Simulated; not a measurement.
# Nb2NO2 MXene monolayer in a perpendicular field

What dipole does a perpendicular field induce in the Nb2NO2 MXene monolayer? A positive field points along +c.

Calculated with an electronic-structure code; plane-wave DFT, PBE-D3(BJ), built-in PAW.

## 1. Set-up

The cell holds 5 atoms: 2 O, 2 Nb and 1 N. Cell: a = 3.079 Å, b = 3.079 Å, c = 40.598 Å, α = 90.0°, β = 90.0°, γ = 120.0°. Vacuum lies along c.

Structure file:

```cif
data_structure
_symmetry_space_group_name_H-M 'P 1'
_symmetry_Int_Tables_number 1
_cell_length_a 3.0791
_cell_length_b 3.0791
_cell_length_c 40.5982
_cell_angle_alpha 90.000
_cell_angle_beta 90.000
_cell_angle_gamma 120.000
_cell_volume 333.33
loop_
_atom_site_label
_atom_site_type_symbol
_atom_site_fract_x
_atom_site_fract_y
_atom_site_fract_z
_atom_site_occupancy
O1 O 0.33333 0.66667 0.44091 1
Nb2 Nb 0.66667 0.33333 0.47007 1
N3 N 0.00000 0.00000 0.50000 1
Nb4 Nb 0.33333 0.66667 0.52993 1
O5 O 0.66667 0.33333 0.55909 1
```

## 2. Relaxing the slab

The starting cell is a guess, so the in-plane lattice and the atoms are relaxed first, with the slab cut off from its images along the normal.

The input, input.yaml:

```yaml
crystal:
  lattice:
    - [3.079076, 0.0, 0.0]
    - [-1.539538, 2.6665580362, 0.0]
    - [0.0, 0.0, 40.5981836167]
  atoms:
    - { symbol: O, position: [0.3333333333, 0.6666666667, 0.440906425] }
    - { symbol: Nb, position: [0.6666666667, 0.3333333333, 0.4700744898], spin: 1.0 }
    - { symbol: "N", position: [0.0, 0.0, 0.5] }
    - { symbol: Nb, position: [0.3333333333, 0.6666666667, 0.5299255102], spin: 1.0 }
    - { symbol: O, position: [0.6666666667, 0.3333333333, 0.559093575] }
  periodic: [true, true, false]
magnetization:
  spin_polarized: true
kpoints:
  mp_grid: { grid: [12, 12, 1] }
hamiltonian:
  xc: pbe
  dispersion: d3bj
scf:
  occupations: { method: fermi_dirac, width: 0.05 }
  convergence: { dr2_threshold: 1.0e-09 }
relax:
  f_tol: 0.004
  max_steps: 90
  cell: {}
output:
  write_potential: true
  write_density: true
  volumetric_format: npy
```

Command:

```console
dft run input.yaml --threads 2 --pin off --max-ram 3072MiB --backend cpu --events-out ev --progress --plain --runs-dir out
```

The runs that follow: atoms held, field 0; atoms held, field 0.1 V/Å; single point, field -0.1 V/Å; response, atoms held. Settings of the main run: cutoff 420 eV, 18×18×1 k-mesh, smearing width 0.02585 eV, 1 layers, stack Nb2NO2 MXene monolayer.

Before running: what should come out for the equivalent conductor thickness, atoms held?

The induced dipole equals that of a perfect conductor 5.56 Å thick, while the outer atoms lie 4.56 Å apart. There is no gap over 0.03 eV, with or without the field. The first relaxation ran with spin and lost its moment, and the later runs have none; other magnetic states were not tried.

* gap without field: none
* work function, upper face: 5.66 eV
* equivalent conductor thickness, atoms held: 5.56 Å

Spin-orbit coupling is left out. The MXene's terminations sit over the metal atoms of its far layer; the site over carbon or nitrogen, which some compounds prefer, was not run.

Wall times in the study that this comes from, which may hold more runs than are used here (Nb2NO2, 5 atoms, cutoff 420 eV), all on 2 threads of AMD EPYC 9R45 (Zen 5), shared host:

| run | level | k-mesh | runs | wall time |
| --- | --- | --- | --- | --- |
| cell relaxation | PBE-D3(BJ), spin-polarised | 12×12×1 | 1 | 31 s |
| SCF, bands and DOS | PBE-D3(BJ) | 18×18×1 | 1 | 4.5 s |
| SCF and bands | PBE-D3(BJ) | 18×18×1 | 2 | 5.1 s each |

[Logs are printed without paths, hosts, clocks, repeated set-up lines and the standing remarks that a program may print on its own settings, such as how far it seeks lower states.]

[Hosts, paths, dates, database ids (printed as entryN), source tags and the programs' standing remarks are cut or masked in the printed files.]

[Maps of the electrostatic potential energy from the program leave out the sawtooth potential of an applied field or a dipole correction, so their vacuum need not be flat; planar profiles and work functions include it.]
